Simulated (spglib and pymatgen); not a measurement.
Space group R-3m, hexagonal axes (No. 166); a = b = 5.713 Å, c = 14.530 Å, α = β = 90.00°, γ = 120.00°

```csv
atom,site,symmetry,x,y,z
Ni,9d,.2/m,0.5000,0.5000,0.5000
Pb,3a,-3m,0.0000,0.0000,0.0000
Pb,3b,-3m,0.0000,0.0000,0.5000
Se,6c,3m,0.0000,0.0000,0.2774
```

The cell is strained by -3 % along [111]; perpendicular directions and fractional coordinates are kept.

### Question
Which space group has the crystal after this change?

### Answer
Triclinic, point group -1 (order 2, from 12), Pearson symbol aP7. Geometry alone; nothing is said of energy. Sites in one of the equivalent settings:

Space group P-1 (No. 2); a = 5.6901 Å, b = 5.7022 Å, c = 5.7070 Å, α = 60.60°, β = 60.10°, γ = 61.20°

```tsv
atom	site	symmetry	x	y	z
Ni	1e	-1	0.5000	0.5000	0.0000
Ni	1c	-1	0.0000	0.5000	0.0000
Ni	1g	-1	0.0000	0.5000	0.5000
Pb	1a	-1	0.0000	0.0000	0.0000
Pb	1h	-1	0.5000	0.5000	0.5000
Se	2i	1	0.2774	0.1679	0.2774
```

Coordinates from mp-19747 of the Materials Project (computed, not measured). By spglib and pymatgen, symprec 0.01 Å.
